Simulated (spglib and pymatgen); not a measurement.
This cell was written in a non-standard basis with a shifted origin.

```
TcIr3
1.0
   -2.74125     4.74798    -4.36594
    8.22374    -4.74798     4.36594
    0.00000     0.00000    -4.36594
Ir Tc
6 2
Direct
  0.84940   0.97394   0.05592
  0.84819   0.63979   0.22299
  0.34879   0.47333   0.05592
  0.34879   0.14040   0.22299
  0.84819   0.47333   0.55653
  0.84940   0.14040   0.72239
  0.34879   0.97353   0.55613
  0.34879   0.64020   0.72279
```

Q: What is the symmetry of this crystal? Give space group, standard cell and sites.

A: Hexagonal, point group 6/mmm, Pearson symbol hP8; the primitive cell holds 8 atoms. Sites, in one of the equivalent choices of origin:

Space group P6₃/mmc (No. 194); a = 5.482 Å, b = 5.482 Å, c = 4.366 Å, α = 90.00°, β = 90.00°, γ = 120.00°

```
atom  site  symmetry       x       y       z
----  ----  --------  ------  ------  ------
Tc      2d      -6m2  0.6667  0.3333  0.2500
Ir      6h       mm2  0.1665  0.3329  0.2500
```

Coordinates from mp-867345 of the Materials Project (computed, not measured). By spglib and pymatgen, symprec 0.01 Å.
